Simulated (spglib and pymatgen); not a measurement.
**Y6NiI10 in P-1**

```cif
data_I10NiY6
_chemical_formula_sum 'Y6 Ni1 I10'
_space_group_name_H-M_alt 'P-1'
_space_group_IT_number 2
_space_group_name_Hall '-P 1'
_cell_length_a 7.65468
_cell_length_b 9.60376
_cell_length_c 9.62518
_cell_angle_alpha 107.263
_cell_angle_beta 96.933
_cell_angle_gamma 104.793
loop_
_atom_site_label
_atom_site_type_symbol
_atom_site_symmetry_multiplicity
_atom_site_Wyckoff_symbol
_atom_site_fract_x
_atom_site_fract_y
_atom_site_fract_z
_atom_site_occupancy
Y1 Y 2 i 0.11300 0.04000 0.76200 1
Y2 Y 2 i 0.96950 0.28190 0.08450 1
Y3 Y 2 i 0.34260 0.12230 0.16270 1
Ni1 Ni 1 a 0.00000 0.00000 0.00000 1
I1 I 2 i 0.35560 0.45510 0.27410 1
I2 I 2 i 0.26210 0.08910 0.46490 1
I3 I 2 i 0.08690 0.37320 0.81720 1
I4 I 2 i 0.45310 0.81290 0.09400 1
I5 I 2 i 0.77810 0.26030 0.34970 1
```

### Question
Do the factor-group analysis of the Γ-point phonons.

### Answer
Point group -1, 17 atoms in the primitive cell, 51 modes. Γ = 24Ag + 27Au. Acoustic: 3Au. IR active: 24Au. Raman active: 24Ag. Silent: none. (Labels as in phonopy's character tables, standard setting.)

The structure is the DFT-relaxed one (GGA, GGA+U or r2SCAN) of Materials Project entry mp-1188535. Analysis: spglib and pymatgen, 0.01 Å.
